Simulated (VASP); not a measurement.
# LaBi2ClO4: what each functional gives, and what it costs, part 2 of 2

How does the gap of LaBi2ClO4 depend on the functional? The start is a computed cell from the Materials Project.

VASP 6.6.1, plane waves and PAW; the level of theory is named at each step.

So far, least gap on mesh and path (eV): step 2 (bands, level LDA, k 4×4×2) 1.19; step 3 (bands, level PBEsol, k 4×4×2) 1.23; step 4 (bands, level r2SCAN, k 4×4×2) 1.70; step 6 (bands, level SCAN, k 4×4×2) 1.57.

## 7. Bands with AM05, k 4×4×2

This step: AM05; plane waves and PAW (La, Bi_d, Cl, O) (VASP 6.6.1).

AM05 is built from the electron gas and the surface model, and does well on lattice constants.

INCAR reads:

```
SYSTEM = LaBi2ClO4
PREC = Accurate
ENCUT = 520
EDIFF = 1E-06
NELM = 100
ISMEAR = 0
SIGMA = 0.02
LREAL = .FALSE.
ALGO = Normal
GGA = AM
NBANDS = 56
LASPH = .TRUE.
LORBIT = 11
LWAVE = .FALSE.
LCHARG = .FALSE.
KPAR = 4
NCORE = 2
```

POSCAR reads:

```
LaBi2ClO4
1.0
    3.9888970000      0.0000000000      0.0000000000
    0.0000000000      3.9888970000      0.0000000000
    0.0000000000      0.0000000000      9.3331850000
La Bi Cl O
1 2 1 4
Direct
    0.0000000000      0.0000000000      0.0000000000
    0.5000000000      0.5000000000      0.2783770000
    0.5000000000      0.5000000000      0.7216230000
    0.0000000000      0.0000000000      0.5000000000
    0.0000000000      0.5000000000      0.1616560000
    0.0000000000      0.5000000000      0.8383440000
    0.5000000000      0.0000000000      0.1616560000
    0.5000000000      0.0000000000      0.8383440000
```

KPOINTS reads:

```
Automatic mesh
0
Gamma
4 4 2
0 0 0
```

KPOINTS_OPT reads:

```
Line mode
12
Line-mode
Reciprocal
  0.00000000   0.00000000   0.00000000 GAMMA
  0.00000000   0.50000000   0.00000000 X

  0.00000000   0.50000000   0.00000000 X
  0.50000000   0.50000000   0.00000000 M

  0.50000000   0.50000000   0.00000000 M
  0.00000000   0.00000000   0.00000000 GAMMA

  0.00000000   0.00000000   0.00000000 GAMMA
  0.00000000   0.00000000   0.50000000 Z

  0.00000000   0.00000000   0.50000000 Z
  0.00000000   0.50000000   0.50000000 R

  0.00000000   0.50000000   0.50000000 R
  0.50000000   0.50000000   0.50000000 A

  0.50000000   0.50000000   0.50000000 A
  0.00000000   0.00000000   0.50000000 Z

  0.00000000   0.50000000   0.00000000 X
  0.00000000   0.50000000   0.50000000 R

  0.50000000   0.50000000   0.00000000 M
  0.50000000   0.50000000   0.50000000 A
```

The projector-augmented-wave data sets are La, Bi_d, Cl and O (PBE family, release 64).

The run is started by

```console
$ mpirun -np 8 vasp_std
```

Wall time 46 s (8 MPI ranks of Intel Xeon 6975P-C (Granite Rapids), shared host); peak memory 2.1 GiB.

At this level the cell is under a tension of 3.5 GPa, so at these settings it is away from equilibrium.

The electronic bands at the labelled points (eV, zero at the valence-band top; v1 is the highest filled band, c1 the lowest empty one):

| point | v4 | v3 | v2 | v1 | c1 | c2 | c3 | c4 |
| --- | --- | --- | --- | --- | --- | --- | --- | --- |
| Γ | -0.89 | -0.35 | -0.34 | -0.34 | 1.30 | 3.49 | 5.50 | 5.50 |
| 0.45 of the way | -0.75 | -0.51 | -0.51 | -0.17 | 2.68 | 3.78 | 4.48 | 5.46 |
| X | -0.68 | -0.50 | -0.29 | -0.22 | 3.35 | 4.43 | 5.17 | 5.18 |
| 0.45 of the way | -0.93 | -0.75 | -0.54 | -0.36 | 4.08 | 4.16 | 4.74 | 4.78 |
| M | -0.62 | -0.53 | -0.36 | -0.14 | 4.02 | 4.07 | 4.07 | 4.99 |
| 0.45 of the way | -0.75 | -0.52 | -0.47 | -0.19 | 3.26 | 4.50 | 4.60 | 4.93 |
| Γ | -0.89 | -0.35 | -0.34 | -0.34 | 1.30 | 3.49 | 5.50 | 5.50 |
| 0.55 of the way | -0.90 | -0.42 | -0.34 | -0.34 | 1.46 | 3.26 | 5.46 | 5.46 |
| Z | -0.90 | -0.48 | -0.35 | -0.35 | 1.59 | 3.07 | 5.44 | 5.44 |
| 0.45 of the way | -0.72 | -0.56 | -0.53 | -0.21 | 3.02 | 3.19 | 4.81 | 5.43 |
| R | -0.75 | -0.51 | -0.48 | 0.00 | 3.90 | 4.64 | 4.69 | 4.75 |
| 0.45 of the way | -0.86 | -0.77 | -0.58 | -0.34 | 4.36 | 4.37 | 4.37 | 4.38 |
| A | -0.62 | -0.53 | -0.36 | -0.14 | 4.14 | 4.14 | 4.78 | 4.89 |
| 0.45 of the way | -0.97 | -0.52 | -0.46 | -0.20 | 3.66 | 3.87 | 4.60 | 4.77 |
| Z | -0.90 | -0.48 | -0.35 | -0.35 | 1.59 | 3.07 | 5.44 | 5.44 |
| jump to X | -0.68 | -0.50 | -0.29 | -0.22 | 3.35 | 4.43 | 5.17 | 5.18 |
| 0.55 of the way | -0.72 | -0.51 | -0.43 | -0.06 | 3.61 | 4.52 | 4.92 | 4.97 |
| R | -0.75 | -0.51 | -0.48 | 0.00 | 3.90 | 4.64 | 4.69 | 4.75 |
| jump to M | -0.62 | -0.53 | -0.36 | -0.14 | 4.02 | 4.07 | 4.07 | 4.99 |
| 0.55 of the way | -0.62 | -0.53 | -0.36 | -0.14 | 4.11 | 4.11 | 4.32 | 4.95 |
| A | -0.62 | -0.53 | -0.36 | -0.14 | 4.14 | 4.14 | 4.78 | 4.89 |

Of the projections kept (La, Bi, Cl, O), the largest for each band there; the rest of the weight can lie on other orbitals:

| point | v4 | v3 | v2 | v1 | c1 | c2 | c3 | c4 |
| --- | --- | --- | --- | --- | --- | --- | --- | --- |
| Γ | O 0.91 | O 0.82 | O 0.90 | O 0.90 | Bi 0.83 | Bi 0.82 | La 0.91 | La 0.91 |
| X | O 0.68 | O 0.89 | O 0.75 | O 0.50 | Bi 0.54 | Bi 0.41 | Bi 0.36 | Bi 0.62 |
| M | O 0.96 | O 0.96 | O 0.91 | O 0.91 | La 0.55 | Bi 0.55 | Bi 0.55 | Bi 0.48 |
| Γ | O 0.91 | O 0.82 | O 0.90 | O 0.90 | Bi 0.83 | Bi 0.82 | La 0.91 | La 0.91 |
| Z | O 0.91 | O 0.83 | O 0.92 | O 0.92 | Bi 0.85 | Bi 0.74 | La 0.80 | La 0.80 |
| R | O 0.88 | O 0.89 | O 0.76 | O 0.52 | Bi 0.42 | Bi 0.52 | Bi 0.50 | O 0.37 |

The gap is 1.30 eV, indirect, from R to Γ. Against LDA that is +0.12 eV; the cost is about the same.

## 8. Starting orbitals for the hybrid

This step: PBEsol; plane waves and PAW (La, Bi_d, Cl, O) (VASP 6.6.1).

A hybrid converges badly from random orbitals, so a cheap semilocal run writes a WAVECAR on the same mesh first.

INCAR reads:

```
SYSTEM = LaBi2ClO4
PREC = Accurate
ENCUT = 520
EDIFF = 1E-05
NELM = 100
ISMEAR = 0
SIGMA = 0.02
LREAL = .FALSE.
ALGO = Normal
GGA = PS
NBANDS = 44
LASPH = .TRUE.
LORBIT = 11
LWAVE = .TRUE.
LCHARG = .FALSE.
KPAR = 4
NCORE = 2
```

POSCAR is that of step 7.

KPOINTS is that of step 7.

The run is started by

```console
$ mpirun -np 8 vasp_std
```

Wall time 8.8 s (8 MPI ranks); peak memory 1.7 GiB; 67 s of CPU time.

The gap is read on the k-mesh alone, so it is an upper bound where the band edges lie off the mesh. At this level the cell is under a tension of 4.2 GPa, so at these settings it is away from equilibrium.

A gap read on the k-mesh alone can miss the band edges.

This step gave:

```yaml
scf_cycles: 16
bands: 44
free_energy_toten: -53.0205 eV
fermi_energy: 4.609 eV
pressure: -4.161 GPa
gap_on_the_k_mesh: 1.229 eV
least_direct_gap_on_the_k_mesh: 1.578 eV
```

Force by atom:

| atom | x (eV/Å) | y (eV/Å) | z (eV/Å) | size |
| --- | --- | --- | --- | --- |
| La1 | 0.000 | 0.000 | 0.000 | 0.000 |
| Bi2 | 0.000 | 0.000 | -0.278 | 0.278 |
| Bi3 | 0.000 | 0.000 | 0.278 | 0.278 |
| Cl4 | 0.000 | 0.000 | 0.000 | 0.000 |
| O5 | 0.000 | 0.000 | 0.088 | 0.088 |
| O6 | 0.000 | 0.000 | -0.088 | 0.088 |
| O7 | 0.000 | 0.000 | 0.088 | 0.088 |
| O8 | 0.000 | 0.000 | -0.088 | 0.088 |

## 9. Bands with HSE06, k 4×4×2

This step: HSE06; plane waves and PAW (La, Bi_d, Cl, O) (VASP 6.6.1).

HSE06 mixes in a quarter of exact exchange at short range, at far higher cost; in semiconductors this cures much of the gap error, while metals seldom gain.

INCAR reads:

```
SYSTEM = LaBi2ClO4
PREC = Accurate
ENCUT = 520
EDIFF = 1E-06
NELM = 100
ISMEAR = 0
SIGMA = 0.02
LREAL = .FALSE.
ALGO = Normal
LHFCALC = .TRUE.
AEXX = 0.25
GGA = PE
HFSCREEN = 0.2
LASPH = .TRUE.
NBANDS = 44
PRECFOCK = Fast
LORBIT = 11
LWAVE = .FALSE.
LCHARG = .FALSE.
KPAR = 4
```

POSCAR is that of step 8.

KPOINTS is that of step 8.

Changes to KPOINTS_OPT since step 7:

```diff
@@ -1,3 +1,3 @@
 Line mode
-12
+6
 Line-mode
```

The run starts from files that an earlier step left in the folder.

The run is started by

```console
$ mpirun -np 8 vasp_std
```

It took 20 min on 8 MPI ranks; peak memory 3.7 GiB; 2.7 h of CPU time.

The k-mesh is coarse for exact exchange; levels may shift by about 0.1 eV on a finer one.

The electronic bands at the labelled points (eV, zero at the valence-band top; v1 is the highest filled band, c1 the lowest empty one):

| point | v4 | v3 | v2 | v1 | c1 | c2 | c3 | c4 |
| --- | --- | --- | --- | --- | --- | --- | --- | --- |
| Γ | -1.23 | -0.72 | -0.72 | -0.49 | 2.27 | 4.59 | 6.97 | 6.97 |
| 0.40 of the way | -1.09 | -0.89 | -0.74 | -0.26 | 3.44 | 4.84 | 5.89 | 7.06 |
| X | -1.04 | -0.95 | -0.36 | -0.23 | 4.43 | 5.69 | 6.44 | 6.52 |
| 0.60 of the way | -1.14 | -1.11 | -0.90 | -0.74 | 5.43 | 5.61 | 5.69 | 5.74 |
| M | -0.82 | -0.73 | -0.64 | -0.55 | 5.13 | 5.20 | 5.20 | 6.25 |
| 0.40 of the way | -0.99 | -0.78 | -0.72 | -0.61 | 4.54 | 5.71 | 5.92 | 6.05 |
| Γ | -1.23 | -0.72 | -0.72 | -0.49 | 2.27 | 4.59 | 6.97 | 6.97 |
| 0.60 of the way | -1.23 | -0.73 | -0.73 | -0.60 | 2.48 | 4.26 | 7.04 | 7.04 |
| Z | -1.22 | -0.73 | -0.73 | -0.67 | 2.62 | 4.07 | 7.08 | 7.08 |
| 0.40 of the way | -1.09 | -0.91 | -0.74 | -0.36 | 3.83 | 4.19 | 6.24 | 6.91 |
| R | -1.13 | -0.95 | -0.60 | 0.00 | 5.03 | 5.82 | 5.95 | 6.14 |
| 0.40 of the way | -1.02 | -0.96 | -0.82 | -0.64 | 5.46 | 5.59 | 5.60 | 5.69 |
| A | -0.82 | -0.73 | -0.64 | -0.55 | 5.27 | 5.27 | 5.94 | 6.14 |
| 0.40 of the way | -1.30 | -0.78 | -0.71 | -0.63 | 4.89 | 5.13 | 5.70 | 6.23 |
| Z | -1.22 | -0.73 | -0.73 | -0.67 | 2.62 | 4.07 | 7.08 | 7.08 |
| jump to X | -1.04 | -0.95 | -0.36 | -0.23 | 4.43 | 5.69 | 6.44 | 6.52 |
| 0.60 of the way | -1.09 | -0.95 | -0.55 | -0.05 | 4.75 | 5.82 | 6.14 | 6.31 |
| R | -1.13 | -0.95 | -0.60 | 0.00 | 5.03 | 5.82 | 5.95 | 6.14 |
| jump to M | -0.82 | -0.73 | -0.64 | -0.55 | 5.13 | 5.20 | 5.20 | 6.25 |
| 0.60 of the way | -0.82 | -0.73 | -0.64 | -0.55 | 5.24 | 5.24 | 5.54 | 6.18 |
| A | -0.82 | -0.73 | -0.64 | -0.55 | 5.27 | 5.27 | 5.94 | 6.14 |

Of the projections kept (La, Bi, Cl, O), the largest for each band there; the rest of the weight can lie on other orbitals:

| point | v4 | v3 | v2 | v1 | c1 | c2 | c3 | c4 |
| --- | --- | --- | --- | --- | --- | --- | --- | --- |
| Γ | O 0.92 | O 0.91 | O 0.91 | O 0.79 | Bi 0.83 | Bi 0.84 | Bi 0.74 | Bi 0.74 |
| X | Cl 0.63 | O 0.90 | O 0.71 | O 0.45 | Bi 0.56 | Bi 0.48 | Bi 0.63 | Bi 0.64 |
| M | O 0.91 | O 0.96 | O 0.96 | O 0.93 | La 0.55 | Bi 0.59 | Bi 0.59 | Bi 0.57 |
| Γ | O 0.92 | O 0.91 | O 0.91 | O 0.79 | Bi 0.83 | Bi 0.84 | Bi 0.74 | Bi 0.74 |
| Z | Cl 0.51 | O 0.93 | O 0.93 | O 0.81 | Bi 0.86 | Bi 0.77 | Bi 0.71 | Bi 0.71 |
| R | Cl 0.99 | O 0.89 | O 0.71 | O 0.48 | Bi 0.48 | Bi 0.54 | Bi 0.53 | Bi 0.50 |

The gap is 2.27 eV, indirect, from R to Γ. Against LDA that is +1.08 eV; this run took 29 times the core time, on fewer points of the path.

## 10. Dielectric constant for the exchange share

This step: PBEsol; plane waves and PAW (La, Bi_d, Cl, O) (VASP 6.6.1).

A dielectric-dependent hybrid needs the dielectric constant, which this PBEsol response run is meant to supply.

INCAR reads:

```
SYSTEM = LaBi2ClO4
PREC = Accurate
ENCUT = 520
EDIFF = 1E-08
NELM = 100
ISMEAR = 0
SIGMA = 0.01
LREAL = .FALSE.
ALGO = Normal
GGA = PS
NBANDS = 44
LASPH = .TRUE.
LORBIT = 11
LWAVE = .FALSE.
LCHARG = .FALSE.
KPAR = 8
LEPSILON = .TRUE.
```

POSCAR is that of step 9.

KPOINTS reads:

```
Automatic mesh
0
Gamma
10 10 5
0 0 0
```

The run is started by

```console
$ mpirun -np 8 vasp_std
```

Run time: 11 min. Hardware: 8 MPI ranks.

The run was cut off at its time limit.

More ranks or a longer limit would be the way on.

## 11. Bands with PBEsol + SOC

This step: PBEsol, spin-orbit coupling; plane waves and PAW (La, Bi_d, Cl, O) (VASP 6.6.1).

Spin-orbit coupling needs spinors and the noncollinear program, where each band holds one electron.

INCAR reads:

```
SYSTEM = LaBi2ClO4
PREC = Accurate
ENCUT = 520
EDIFF = 1E-06
NELM = 100
ISMEAR = 0
SIGMA = 0.02
LREAL = .FALSE.
ALGO = Normal
GGA = PS
LNONCOLLINEAR = .TRUE.
MAGMOM = 0 0 0 0 0 0 0 0 0 0 0 0 0 0 0 0 0 0 0 0 0 0 0 0
NBANDS = 88
GGA_COMPAT = .FALSE.
LASPH = .TRUE.
LSORBIT = .TRUE.
LMAXMIX = 6
LORBIT = 11
LWAVE = .FALSE.
LCHARG = .FALSE.
KPAR = 4
NCORE = 2
```

POSCAR is that of step 10.

KPOINTS reads:

```
Automatic mesh
0
Gamma
4 4 2
0 0 0
```

Changes to KPOINTS_OPT since step 9:

```diff
@@ -1,3 +1,3 @@
 Line mode
-6
+12
 Line-mode
```

The run is started by

```console
$ mpirun -np 8 vasp_ncl
```

The job ended after 4.3 min (8 MPI ranks; peak memory 4.1 GiB).

VASP adds spin-orbit coupling inside the spheres on scalar-relativistic partial waves, which describe the 6p1/2 states imperfectly, so such gaps can be off by a tenth of an eV or more. At this level the cell is under a tension of 3.9 GPa, so at these settings it is away from equilibrium.

The electronic bands at the labelled points (eV, zero at the valence-band top; v1 is the highest filled band, c1 the lowest empty one):

| point | v4 | v3 | v2 | v1 | c1 | c2 | c3 | c4 |
| --- | --- | --- | --- | --- | --- | --- | --- | --- |
| Γ | -0.36 | -0.36 | -0.35 | -0.35 | 1.13 | 1.13 | 3.07 | 3.07 |
| 0.45 of the way | -0.50 | -0.50 | -0.19 | -0.19 | 2.33 | 2.33 | 3.39 | 3.39 |
| X | -0.33 | -0.33 | -0.21 | -0.21 | 3.04 | 3.04 | 3.98 | 3.98 |
| 0.45 of the way | -0.60 | -0.60 | -0.40 | -0.40 | 3.47 | 3.47 | 3.88 | 3.88 |
| M | -0.42 | -0.42 | -0.20 | -0.20 | 3.23 | 3.23 | 4.19 | 4.19 |
| 0.45 of the way | -0.52 | -0.52 | -0.23 | -0.23 | 2.79 | 2.79 | 4.03 | 4.03 |
| Γ | -0.36 | -0.36 | -0.35 | -0.35 | 1.13 | 1.13 | 3.07 | 3.07 |
| 0.55 of the way | -0.40 | -0.40 | -0.35 | -0.35 | 1.28 | 1.28 | 2.89 | 2.89 |
| Z | -0.42 | -0.42 | -0.36 | -0.36 | 1.42 | 1.42 | 2.73 | 2.73 |
| 0.45 of the way | -0.55 | -0.55 | -0.22 | -0.22 | 2.45 | 2.45 | 3.18 | 3.18 |
| R | -0.48 | -0.48 | 0.00 | 0.00 | 3.55 | 3.55 | 3.83 | 3.83 |
| 0.45 of the way | -0.63 | -0.63 | -0.38 | -0.38 | 3.50 | 3.50 | 3.90 | 3.90 |
| A | -0.42 | -0.42 | -0.20 | -0.20 | 3.48 | 3.48 | 3.99 | 3.99 |
| 0.45 of the way | -0.47 | -0.47 | -0.24 | -0.24 | 2.91 | 2.91 | 4.02 | 4.02 |
| Z | -0.42 | -0.42 | -0.36 | -0.36 | 1.42 | 1.42 | 2.73 | 2.73 |
| jump to X | -0.33 | -0.33 | -0.21 | -0.21 | 3.04 | 3.04 | 3.98 | 3.98 |
| 0.55 of the way | -0.45 | -0.45 | -0.06 | -0.06 | 3.28 | 3.28 | 3.95 | 3.95 |
| R | -0.48 | -0.48 | 0.00 | 0.00 | 3.55 | 3.55 | 3.83 | 3.83 |
| jump to M | -0.42 | -0.42 | -0.20 | -0.20 | 3.23 | 3.23 | 4.19 | 4.19 |
| 0.55 of the way | -0.42 | -0.42 | -0.20 | -0.20 | 3.36 | 3.36 | 4.07 | 4.07 |
| A | -0.42 | -0.42 | -0.20 | -0.20 | 3.48 | 3.48 | 3.99 | 3.99 |

Of the projections kept (La, Bi, Cl, O), the largest for each band there; the rest of the weight can lie on other orbitals:

| point | v4 | v3 | v2 | v1 | c1 | c2 | c3 | c4 |
| --- | --- | --- | --- | --- | --- | --- | --- | --- |
| Γ | O 0.84 | O 0.84 | O 0.89 | O 0.89 | Bi 0.78 | Bi 0.78 | Bi 0.75 | Bi 0.75 |
| X | O 0.75 | O 0.75 | O 0.48 | O 0.48 | Bi 0.52 | Bi 0.52 | Bi 0.44 | Bi 0.44 |
| M | O 0.91 | O 0.91 | O 0.91 | O 0.91 | Bi 0.51 | Bi 0.51 | La 0.45 | La 0.45 |
| Γ | O 0.84 | O 0.84 | O 0.89 | O 0.89 | Bi 0.78 | Bi 0.78 | Bi 0.75 | Bi 0.75 |
| Z | O 0.90 | O 0.90 | O 0.91 | O 0.91 | Bi 0.81 | Bi 0.81 | Bi 0.70 | Bi 0.70 |
| R | O 0.78 | O 0.78 | O 0.50 | O 0.50 | O 0.44 | O 0.44 | Bi 0.51 | Bi 0.51 |

The gap is 1.13 eV, indirect, from R to Γ. Against PBEsol that is -0.10 eV; this run took 6.1 times the core time.

## 12. Bands with TB-mBJ + SOC

This step: TB-mBJ, spin-orbit coupling; plane waves and PAW (La, Bi_d, Cl, O) (VASP 6.6.1).

Changes to INCAR since step 11:

```diff
@@ -4,3 +4,3 @@
 EDIFF = 1E-06
-NELM = 100
+NELM = 150
 ISMEAR = 0
@@ -9,3 +9,4 @@
 ALGO = Normal
-GGA = PS
+METAGGA = MBJ
+LASPH = .TRUE.
 LNONCOLLINEAR = .TRUE.
@@ -14,3 +15,2 @@
 GGA_COMPAT = .FALSE.
-LASPH = .TRUE.
 LSORBIT = .TRUE.
```

POSCAR is that of step 11.

KPOINTS is that of step 11.

KPOINTS_OPT is that of step 11.

The run is started by

```console
$ mpirun -np 8 vasp_ncl
```

The job ended after 13 min (8 MPI ranks; peak memory 4.8 GiB).

The electronic loop ended without reaching EDIFF, so its numbers are not used.

## 13. The ladder as a table

This step: ladder of functionals on one cell; plane waves and PAW (VASP 6.6.1).

Derived from the runs above.

A gap of 0 means none; cost is the wall time of each run, as given at its step, times its ranks, without the set-up around it. Results by level, by row:

| level | gap (eV) | least direct gap (eV) | pressure (GPa) | cost (core minutes) |
| --- | --- | --- | --- | --- |
| LDA | 1.186 | 1.549 | -6.76 | 5.47 |
| PBEsol | 1.229 | 1.578 | -4.13 | 5.73 |
| r2SCAN | 1.702 | 2.049 | -2.57 | 16.4 |
| SCAN | 1.571 | 1.931 | -3.05 | 16.9 |
| AM05 | 1.304 | 1.64 | -3.46 | 6.13 |
| HSE06 | 2.268 | 2.753 | - | 160 |
| PBEsol + SOC | 1.131 | 1.476 | -3.87 | 34.8 |

## 14. Summary of results

| Property | Result |
| --- | --- |
| gap, LDA | 1.19 eV |
| gap, PBEsol | 1.23 eV |
| gap, r2SCAN | 1.70 eV |
| gap, SCAN | 1.57 eV |
| gap, AM05 | 1.30 eV |
| gap, HSE06 | 2.27 eV |
| gap, PBEsol + SOC | 1.13 eV |

**Reading.** For LaBi2ClO4, without spin-orbit coupling, the functional decides between a gap of 1.19 eV (LDA) and 2.27 eV (HSE06), while across these levels the cost spans a factor of 29. HSE06 moves the gap by +1.04 eV from PBEsol, at about 28 times the core time, though on fewer points of the path. Spin-orbit coupling changes the PBEsol gap by -0.10 eV. Adding the spin-orbit shift of PBEsol (-0.10 eV) to levels run without it gives estimates of 2.17 eV for HSE06; the shift need not carry over unchanged. All levels use one geometry and one mesh, kept coarse to afford the hybrids, so no gap here is fully converged. Costs come from a shared host, and the hybrids use PRECFOCK = Fast. Not obtained: TB-mBJ, because the run did not converge. Not obtained: the dielectric constant with PBEsol, because the run hit its time limit. Not obtained: TB-mBJ + SOC, because the run did not converge. These are single-particle gaps of a static lattice, without excitons or temperature.

[Lines on the potential files, build, host, timing and source positions are cut from VASP's logs without a mark.]

[Logs are printed without paths, hosts, clocks, repeated set-up lines and the standing remarks that a program may print on its own settings, such as how far it seeks lower states.]

[Hosts, paths, dates, database ids (printed as entryN), source tags and the programs' standing remarks are cut or masked in the printed files.]

[A measured line is paired with the nearest computed mode of its activity, which favours agreement.]

[In band tables of VASP the shares of atoms and orbitals are scaled to a sum of 1 inside the atoms' spheres.]
